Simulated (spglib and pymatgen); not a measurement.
CeCoC₂ structure problem

This cell was written in a non-standard basis with a shifted origin.

```
CELL_PARAMETERS angstrom
      5.32392     0.00000     0.00000
     -3.87683     0.00000    -7.21254
     -4.10905     2.66838     7.21254
ATOMIC_POSITIONS crystal
  C  0.92723 0.75629 0.95059
  C  0.88455 0.56117 0.25547
  C  0.20225 0.92649 0.46717
  C  0.60983 0.69821 0.73889
  Ce 0.30763 0.47303 0.24049
  Ce 0.39525 0.69811 0.96557
  Co 0.67329 0.28135 0.24353
  Co 0.75179 0.50035 0.96253
```

Question: Reduce this cell to its standard setting and name the space group.

Answer: Monoclinic, point group m, Pearson symbol mS16; the primitive cell holds 8 atoms. Sites, in one of the equivalent choices of origin:

Space group Cc (No. 9); a = 5.324 Å, b = 5.337 Å, c = 7.356 Å, α = γ = 90.00°, β = 101.34°

| atom | site | symmetry | x | y | z |
|---|---|---|---|---|---|
| Ce | 4a | 1 | 0.0004 | 0.0687 | 0.0005 |
| Co | 4a | 1 | 0.0562 | 0.5703 | 0.1953 |
| C | 4a | 1 | 0.4817 | 0.0762 | 0.9274 |
| C | 4a | 1 | 0.3282 | 0.1821 | 0.7738 |

Coordinates from mp-20753 of the Materials Project (computed, not measured). (spglib and pymatgen; tolerance 0.01 Å.)
